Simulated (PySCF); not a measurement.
Gas-phase reaction: 3 SiF2 + 3 Cl2 = 2 SiCl3F + SiF4

Energies from PySCF, thermal terms from the rigid-rotor harmonic-oscillator model, ideal gas at 1 bar. † marks an energy on the PBE0/def2-TZVP geometry and frequencies; other levels use their own. 6-31G* has spherical d functions here. All species are closed-shell singlets. B3LYP is the form with VWN-RPA correlation. The harmonic model lacks anharmonicity and excited electronic states, which grow with temperature; levels with a mode under 35 cm⁻¹ are left out.

ΔH° and ΔS° at 298 K: B3LYP/6-31G* -1422 kJ, -494 J/K; BLYP/def2-TZVP† -1293 kJ, -492 J/K; M06-2X/def2-TZVP† -1514 kJ, -492 J/K.

Task: With the heat capacities included, give log10 K (1 bar) at 500, 600, 800, 1200, 1800 K from B3LYP/6-31G*, BLYP/def2-TZVP†, M06-2X/def2-TZVP†.

Result: 
```tsv
T (K)	B3LYP/6-31G*	BLYP/def2-TZVP†	M06-2X/def2-TZVP†
500	122.8	109.5	132.6
600	98.1	87.1	106.3
800	67.4	59.1	73.6
1200	36.8	31.4	41.0
1800	16.7	13.1	19.5
```
